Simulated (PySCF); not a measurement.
PySCF input file for Mg4, SMILES [Mg]12[Mg]3[Mg]1[Mg]23 (connectivity only; charge and spin as stated), neutral, multiplicity 1, PBE/def2-TZVPD. Coordinates come from a PBE0-D3(BJ)/def2-TZVP optimisation.

```python
import numpy as np
from pyscf import gto, scf, dft, lo
from pyscf.data import radii
from pyscf.prop.polarizability import rks as pol

mol = gto.M(
    atom='''
    Mg    1.09014890    1.09014890    1.09014890
    Mg   -1.09014890    1.09014890   -1.09014890
    Mg   -1.09014890   -1.09014890    1.09014890
    Mg    1.09014890   -1.09014890   -1.09014890
    ''',
    basis='def2-TZVPD',
    charge=0,
    spin=0,
    symmetry=True,
    max_memory=1600,
    verbose=4,
)
mf = dft.RKS(mol, xc='pbe').density_fit(auxbasis='def2-universal-jkfit')
mf.grids.level = 3
mf.conv_tol = 1e-10
mf.max_cycle = 100
mf.kernel()
mf.analyze()

# [left out here: the lines that compute and print the populations, bond orders and multipoles]
```

Log of the run:

```
[...]
MO #19 (B2 #5), energy= -1.71480847957742 occ= 2
MO #20 (B3 #5), energy= -1.71480847957742 occ= 2
MO #21 (A #6), energy= -0.268219932328334 occ= 2
MO #22 (B1 #6), energy= -0.164264002423761 occ= 2
MO #23 (B2 #6), energy= -0.164264002423761 occ= 2
MO #24 (B3 #6), energy= -0.164264002423759 occ= 2
MO #25 (A #7), energy= -0.0907452596567095 occ= 0
MO #26 (B1 #7), energy= -0.0705926366895637 occ= 0
MO #27 (B2 #7), energy= -0.0705926366895655 occ= 0
MO #28 (B3 #7), energy= -0.0705926366895628 occ= 0
MO #29 (A #8), energy= -0.0592376320926375 occ= 0
MO #30 (A #9), energy= -0.0592376320926255 occ= 0
MO #31 (B1 #8), energy= 0.000355797122820078 occ= 0
MO #32 (B2 #8), energy= 0.00035579712281919 occ= 0
MO #33 (B3 #8), energy= 0.000355797122751689 occ= 0
MO #34 (B1 #9), energy= 0.0165303712466889 occ= 0
MO #35 (B2 #9), energy= 0.0165303712466907 occ= 0
MO #36 (B3 #9), energy= 0.0165303712466862 occ= 0
MO #37 (A #10), energy= 0.0258357684976831 occ= 0
MO #38 (B1 #10), energy= 0.0428308195688709 occ= 0
MO #39 (B2 #10), energy= 0.0428308195688754 occ= 0
MO #40 (B3 #10), energy= 0.0428308195688363 occ= 0
MO #41 (A #11), energy= 0.0463449082530846 occ= 0
MO #42 (A #12), energy= 0.0463449082530938 occ= 0
MO #43 (A #13), energy= 0.0539217867643034 occ= 0
MO #44 (B1 #11), energy= 0.0631214865420144 occ= 0
MO #45 (B2 #11), energy= 0.0631214865419931 occ= 0
MO #46 (B3 #11), energy= 0.0631214865419816 occ= 0
MO #47 (B1 #12), energy= 0.0886099440358111 occ= 0
MO #48 (B2 #12), energy= 0.0886099440358255 occ= 0
MO #49 (B3 #12), energy= 0.088609944035696 occ= 0
MO #50 (B1 #13), energy= 0.0888340943990209 occ= 0
MO #51 (B2 #13), energy= 0.0888340943991465 occ= 0
MO #52 (B3 #13), energy= 0.0888340943989999 occ= 0
MO #53 (B1 #14), energy= 0.132912820134894 occ= 0
MO #54 (B2 #14), energy= 0.132912820133421 occ= 0
MO #55 (B3 #14), energy= 0.132912820131859 occ= 0
MO #56 (A #14), energy= 0.143369014981254 occ= 0
MO #57 (A #15), energy= 0.143369014981258 occ= 0
MO #58 (B1 #15), energy= 0.16891423323213 occ= 0
MO #59 (B2 #15), energy= 0.168914233232133 occ= 0
MO #60 (B3 #15), energy= 0.16891423323213 occ= 0
MO #61 (A #16), energy= 0.179050522841418 occ= 0
MO #62 (B1 #16), energy= 0.19219713954056 occ= 0
MO #63 (B2 #16), energy= 0.192197139540494 occ= 0
MO #64 (B3 #16), energy= 0.192197139540392 occ= 0
MO #65 (A #17), energy= 0.206867724560505 occ= 0
MO #66 (A #18), energy= 0.206867724560523 occ= 0
MO #67 (B1 #17), energy= 0.268183695798473 occ= 0
MO #68 (B2 #17), energy= 0.268183695795376 occ= 0
MO #69 (B3 #17), energy= 0.268183695793942 occ= 0
MO #70 (B1 #18), energy= 0.306885086578305 occ= 0
MO #71 (B2 #18), energy= 0.30688508657856 occ= 0
MO #72 (B3 #18), energy= 0.306885086578556 occ= 0
MO #73 (B1 #19), energy= 0.347667511538731 occ= 0
MO #74 (B2 #19), energy= 0.347667511537807 occ= 0
MO #75 (B3 #19), energy= 0.347667511537587 occ= 0
MO #76 (A #19), energy= 0.356867753132174 occ= 0
MO #77 (A #20), energy= 0.35686775313222 occ= 0
MO #78 (B1 #20), energy= 0.3625326637538 occ= 0
MO #79 (B2 #20), energy= 0.362532663754097 occ= 0
MO #80 (B3 #20), energy= 0.362532663753936 occ= 0
MO #81 (B1 #21), energy= 0.38263679408472 occ= 0
MO #82 (B2 #21), energy= 0.382636794084237 occ= 0
MO #83 (B3 #21), energy= 0.382636794083791 occ= 0
MO #84 (A #21), energy= 0.468953312031336 occ= 0
MO #85 (A #22), energy= 0.530349703724553 occ= 0
MO #86 (A #23), energy= 0.530349703724557 occ= 0
MO #87 (B1 #22), energy= 0.575777906147035 occ= 0
MO #88 (B2 #22), energy= 0.57577790614704 occ= 0
MO #89 (B3 #22), energy= 0.575777906147041 occ= 0
MO #90 (B1 #23), energy= 0.577291403650582 occ= 0
MO #91 (B2 #23), energy= 0.577291403650233 occ= 0
MO #92 (B3 #23), energy= 0.577291403650017 occ= 0
MO #93 (B1 #24), energy= 0.605517307994872 occ= 0
MO #94 (B2 #24), energy= 0.605517307994872 occ= 0
MO #95 (B3 #24), energy= 0.605517307994874 occ= 0
MO #96 (A #24), energy= 0.612855334838474 occ= 0
MO #97 (A #25), energy= 0.619200221974981 occ= 0
MO #98 (A #26), energy= 0.619200221974999 occ= 0
MO #99 (B1 #25), energy= 0.714767897699426 occ= 0
MO #100 (B2 #25), energy= 0.714767897699108 occ= 0
MO #101 (B3 #25), energy= 0.714767897698972 occ= 0
MO #102 (B1 #26), energy= 0.727303475597092 occ= 0
MO #103 (B2 #26), energy= 0.727303475597122 occ= 0
MO #104 (B3 #26), energy= 0.727303475597124 occ= 0
MO #105 (A #27), energy= 1.77311835106695 occ= 0
MO #106 (B1 #27), energy= 1.77454813089363 occ= 0
MO #107 (B2 #27), energy= 1.7745481308936 occ= 0
MO #108 (B3 #27), energy= 1.77454813089357 occ= 0
MO #109 (A #28), energy= 1.78165017659437 occ= 0
MO #110 (A #29), energy= 1.78165017659438 occ= 0
MO #111 (B1 #28), energy= 1.87161705512652 occ= 0
MO #112 (B2 #28), energy= 1.87161705512656 occ= 0
MO #113 (B3 #28), energy= 1.87161705512654 occ= 0
MO #114 (B1 #29), energy= 1.94727345735551 occ= 0
MO #115 (B2 #29), energy= 1.94727345735536 occ= 0
MO #116 (B3 #29), energy= 1.94727345735537 occ= 0
MO #117 (A #30), energy= 4.33801369009117 occ= 0
MO #118 (B1 #30), energy= 4.60393470240835 occ= 0
MO #119 (B2 #30), energy= 4.6039347024083 occ= 0
MO #120 (B3 #30), energy= 4.60393470240818 occ= 0
MO #121 (A #31), energy= 6.30384104130239 occ= 0
MO #122 (A #32), energy= 6.30384104130239 occ= 0
MO #123 (B1 #31), energy= 6.31402507913306 occ= 0
MO #124 (B2 #31), energy= 6.31402507913308 occ= 0
MO #125 (B3 #31), energy= 6.31402507913316 occ= 0
MO #126 (B1 #32), energy= 6.31456451750853 occ= 0
MO #127 (B2 #32), energy= 6.31456451750856 occ= 0
MO #128 (B3 #32), energy= 6.31456451750847 occ= 0
MO #129 (B1 #33), energy= 6.32008466684338 occ= 0
MO #130 (B2 #33), energy= 6.32008466684337 occ= 0
MO #131 (B3 #33), energy= 6.32008466684339 occ= 0
MO #132 (A #33), energy= 6.32194108522973 occ= 0
MO #133 (A #34), energy= 6.32283055483394 occ= 0
MO #134 (A #35), energy= 6.32283055483395 occ= 0
MO #135 (B1 #34), energy= 6.35248528341853 occ= 0
MO #136 (B2 #34), energy= 6.35248528341853 occ= 0
MO #137 (B3 #34), energy= 6.35248528341852 occ= 0
MO #138 (B1 #35), energy= 6.35281712086625 occ= 0
MO #139 (B2 #35), energy= 6.35281712086624 occ= 0
MO #140 (B3 #35), energy= 6.35281712086625 occ= 0
 ** Mulliken pop on meta-lowdin orthogonal AOs  **
 ** Mulliken pop  **
pop of  0 Mg 1s           1.99998
pop of  0 Mg 2s           1.99966
pop of  0 Mg 3s           1.84268
pop of  0 Mg 4s           0.01037
pop of  0 Mg 5s           0.00118
pop of  0 Mg 2px          1.99966
pop of  0 Mg 2py          1.99966
pop of  0 Mg 2pz          1.99966
pop of  0 Mg 3px          0.04005
pop of  0 Mg 3py          0.04005
pop of  0 Mg 3pz          0.04005
pop of  0 Mg 4px          0.00063
pop of  0 Mg 4py          0.00063
pop of  0 Mg 4pz          0.00063
pop of  0 Mg 5px          0.00151
pop of  0 Mg 5py          0.00151
pop of  0 Mg 5pz          0.00151
pop of  0 Mg 6px          0.00204
pop of  0 Mg 6py          0.00204
pop of  0 Mg 6pz          0.00204
pop of  0 Mg 3dxy         0.00009
pop of  0 Mg 3dyz         0.00009
pop of  0 Mg 3dz^2        0.00007
pop of  0 Mg 3dxz         0.00009
pop of  0 Mg 3dx2-y2      0.00007
pop of  0 Mg 4dxy         0.00145
pop of  0 Mg 4dyz         0.00145
pop of  0 Mg 4dz^2        0.00273
pop of  0 Mg 4dxz         0.00145
pop of  0 Mg 4dx2-y2      0.00273
pop of  0 Mg 5dxy         0.00119
pop of  0 Mg 5dyz         0.00119
pop of  0 Mg 5dz^2        0.00033
pop of  0 Mg 5dxz         0.00119
pop of  0 Mg 5dx2-y2      0.00033
pop of  1 Mg 1s           1.99998
pop of  1 Mg 2s           1.99966
pop of  1 Mg 3s           1.84268
pop of  1 Mg 4s           0.01037
pop of  1 Mg 5s           0.00118
pop of  1 Mg 2px          1.99966
pop of  1 Mg 2py          1.99966
pop of  1 Mg 2pz          1.99966
pop of  1 Mg 3px          0.04005
pop of  1 Mg 3py          0.04005
pop of  1 Mg 3pz          0.04005
pop of  1 Mg 4px          0.00063
pop of  1 Mg 4py          0.00063
pop of  1 Mg 4pz          0.00063
pop of  1 Mg 5px          0.00151
pop of  1 Mg 5py          0.00151
pop of  1 Mg 5pz          0.00151
pop of  1 Mg 6px          0.00204
pop of  1 Mg 6py          0.00204
pop of  1 Mg 6pz          0.00204
pop of  1 Mg 3dxy         0.00009
pop of  1 Mg 3dyz         0.00009
pop of  1 Mg 3dz^2        0.00007
pop of  1 Mg 3dxz         0.00009
pop of  1 Mg 3dx2-y2      0.00007
pop of  1 Mg 4dxy         0.00145
pop of  1 Mg 4dyz         0.00145
pop of  1 Mg 4dz^2        0.00273
pop of  1 Mg 4dxz         0.00145
pop of  1 Mg 4dx2-y2      0.00273
pop of  1 Mg 5dxy         0.00119
pop of  1 Mg 5dyz         0.00119
pop of  1 Mg 5dz^2        0.00033
pop of  1 Mg 5dxz         0.00119
pop of  1 Mg 5dx2-y2      0.00033
pop of  2 Mg 1s           1.99998
pop of  2 Mg 2s           1.99966
pop of  2 Mg 3s           1.84268
pop of  2 Mg 4s           0.01037
pop of  2 Mg 5s           0.00118
pop of  2 Mg 2px          1.99966
pop of  2 Mg 2py          1.99966
pop of  2 Mg 2pz          1.99966
pop of  2 Mg 3px          0.04005
pop of  2 Mg 3py          0.04005
pop of  2 Mg 3pz          0.04005
pop of  2 Mg 4px          0.00063
pop of  2 Mg 4py          0.00063
pop of  2 Mg 4pz          0.00063
pop of  2 Mg 5px          0.00151
pop of  2 Mg 5py          0.00151
pop of  2 Mg 5pz          0.00151
pop of  2 Mg 6px          0.00204
pop of  2 Mg 6py          0.00204
pop of  2 Mg 6pz          0.00204
pop of  2 Mg 3dxy         0.00009
pop of  2 Mg 3dyz         0.00009
pop of  2 Mg 3dz^2        0.00007
pop of  2 Mg 3dxz         0.00009
pop of  2 Mg 3dx2-y2      0.00007
pop of  2 Mg 4dxy         0.00145
pop of  2 Mg 4dyz         0.00145
pop of  2 Mg 4dz^2        0.00273
pop of  2 Mg 4dxz         0.00145
pop of  2 Mg 4dx2-y2      0.00273
pop of  2 Mg 5dxy         0.00119
pop of  2 Mg 5dyz         0.00119
pop of  2 Mg 5dz^2        0.00033
pop of  2 Mg 5dxz         0.00119
pop of  2 Mg 5dx2-y2      0.00033
pop of  3 Mg 1s           1.99998
pop of  3 Mg 2s           1.99966
pop of  3 Mg 3s           1.84268
pop of  3 Mg 4s           0.01037
pop of  3 Mg 5s           0.00118
pop of  3 Mg 2px          1.99966
pop of  3 Mg 2py          1.99966
pop of  3 Mg 2pz          1.99966
pop of  3 Mg 3px          0.04005
pop of  3 Mg 3py          0.04005
pop of  3 Mg 3pz          0.04005
pop of  3 Mg 4px          0.00063
pop of  3 Mg 4py          0.00063
pop of  3 Mg 4pz          0.00063
pop of  3 Mg 5px          0.00151
pop of  3 Mg 5py          0.00151
pop of  3 Mg 5pz          0.00151
pop of  3 Mg 6px          0.00204
pop of  3 Mg 6py          0.00204
pop of  3 Mg 6pz          0.00204
pop of  3 Mg 3dxy         0.00009
pop of  3 Mg 3dyz         0.00009
pop of  3 Mg 3dz^2        0.00007
pop of  3 Mg 3dxz         0.00009
pop of  3 Mg 3dx2-y2      0.00007
pop of  3 Mg 4dxy         0.00145
pop of  3 Mg 4dyz         0.00145
pop of  3 Mg 4dz^2        0.00273
pop of  3 Mg 4dxz         0.00145
pop of  3 Mg 4dx2-y2      0.00273
pop of  3 Mg 5dxy         0.00119
pop of  3 Mg 5dyz         0.00119
pop of  3 Mg 5dz^2        0.00033
pop of  3 Mg 5dxz         0.00119
pop of  3 Mg 5dx2-y2      0.00033
 [note: PySCF takes these on meta-Lowdin orbitals]
 ** Mulliken atomic charges  **
charge of    0Mg =     -0.00000
charge of    1Mg =      0.00000
charge of    2Mg =      0.00000
charge of    3Mg =      0.00000
Dipole moment(X, Y, Z, Debye): -0.00000, -0.00000,  0.00000
Mulliken charges [-0. -0. -0. -0.] spin [0. 0. 0. 0.]
lowdin charges [ 0. -0. -0. -0.] spin [0. 0. 0. 0.]
meta_lowdin charges [-0.  0.  0.  0.] spin [0. 0. 0. 0.]
IAO charges [-0.  0.  0.  0.] spin [0. 0. 0. 0.]
bond order Mg1-Mg2: Mayer 0.496, Wiberg (Lowdin) 0.961
bond order Mg1-Mg3: Mayer 0.496, Wiberg (Lowdin) 0.961
bond order Mg2-Mg3: Mayer 0.496, Wiberg (Lowdin) 0.961
bond order Mg1-Mg4: Mayer 0.496, Wiberg (Lowdin) 0.961
bond order Mg2-Mg4: Mayer 0.496, Wiberg (Lowdin) 0.961
bond order Mg3-Mg4: Mayer 0.496, Wiberg (Lowdin) 0.961
dipole / D [-0.  0.  0.] traceless quadrupole (Buckingham) / D A [[-0.  0. -0.]
 [ 0.  0. -0.]
 [-0. -0. -0.]]
ESP charges [ 0. -0.  0. -0.]
Isotropic polarizability 287.001064298
Polarizability anisotropy 5.02831369799e-12
```

The calculation finished and met its thresholds.

Cost: about 29 core-seconds (a rough figure).
